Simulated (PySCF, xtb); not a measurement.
Zn(Cl)(GeH3) (ClGeH₃Zn), SMILES [Cl][Zn][GeH3].

GFN2-xTB in xtb at its own geometry gives an orbital gap of 5.50 eV and a dipole moment of 2.43 D.

The structure is a stationary point at B3LYP-D3(BJ)/def2-SVP. The structure was generated by enumeration; whether it is a known compound was not checked.

Question: What does PySCF with M06-2X/def2-TZVPD give? (An estimate is asked for; the answer gives what the named calculation found.)

Answer: gap 8.45 eV (levels -9.12 and -0.67 eV), dipole 2.15 D.
